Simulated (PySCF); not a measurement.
Gas-phase reaction: BF = B + F

Energies from PySCF, thermal terms from the rigid-rotor harmonic-oscillator model, ideal gas at 1 bar. Table values come from the NASA 1993 polynomials. † marks an energy on the PBE0/def2-TZVP geometry and frequencies. Open shells (unrestricted): B (multiplicity 2), F (multiplicity 2); the rest are closed-shell singlets. Spin-orbit splitting is ignored; it lowers the true energy and changes the entropy of B, F. B3LYP is the form with VWN-RPA correlation. The table's entry may be an old estimate for BF (not checked at source).

ωB97M-V/def2-TZVP† gives ΔH°(298 K) = 767.4 kJ.

What does B3LYP/def2-TZVP† give, and where does the table lie?

B3LYP/def2-TZVP†: 748.1 kJ. Table: 755.3 kJ.
